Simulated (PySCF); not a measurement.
Gas-phase reaction: 6 F + 3 InCl = 2 InF3 + InCl3

Energies from PySCF (xtb for GFN2), thermal terms from the rigid-rotor harmonic-oscillator model, ideal gas at 1 bar. † marks an energy on the PBE0/def2-TZVP geometry and frequencies; other levels use their own. Open shells (unrestricted): F (multiplicity 2, electronic degeneracy 6); the rest are closed-shell singlets. GFN2 has no spin-polarisation term. Spin-orbit splitting is ignored; it lowers the true energy and changes the entropy of F. In: scalar-relativistic def2 core potential, no spin-orbit coupling. The harmonic model lacks anharmonicity and excited electronic states, which grow with temperature; levels with a mode under 35 cm⁻¹ are left out. Soft modes under 120 cm⁻¹ make the harmonic entropy rough for InCl3.

ΔH° and ΔS° at 298 K: GFN2-xTB -1798 kJ, -695 J/K; HF/def2-TZVP† -1276 kJ, -747 J/K; PBE0/def2-QZVP† -2017 kJ, -747 J/K; PBE0/def2-SVP† -1932 kJ, -747 J/K.

### Question
With the heat capacities included, give log10 K (1 bar) at 500, 600, 1400, 1600, 2000 K from GFN2-xTB, HF/def2-TZVP†, PBE0/def2-QZVP†, PBE0/def2-SVP†.

### Answer
```json
[
 {"T (K)": "500", "GFN2-xTB": "151.5", "HF/def2-TZVP†": "94.2", "PBE0/def2-QZVP†": "171.6", "PBE0/def2-SVP†": "162.7"},
 {"T (K)": "600", "GFN2-xTB": "120.2", "HF/def2-TZVP†": "72.0", "PBE0/def2-QZVP†": "136.5", "PBE0/def2-SVP†": "129.1"},
 {"T (K)": "1400", "GFN2-xTB": "31.1", "HF/def2-TZVP†": "8.5", "PBE0/def2-QZVP†": "36.2", "PBE0/def2-SVP†": "33.0"},
 {"T (K)": "1600", "GFN2-xTB": "22.7", "HF/def2-TZVP†": "2.6", "PBE0/def2-QZVP†": "26.8", "PBE0/def2-SVP†": "24.0"},
 {"T (K)": "2000", "GFN2-xTB": "11.1", "HF/def2-TZVP†": "-5.7", "PBE0/def2-QZVP†": "13.7", "PBE0/def2-SVP†": "11.5"}
]
```
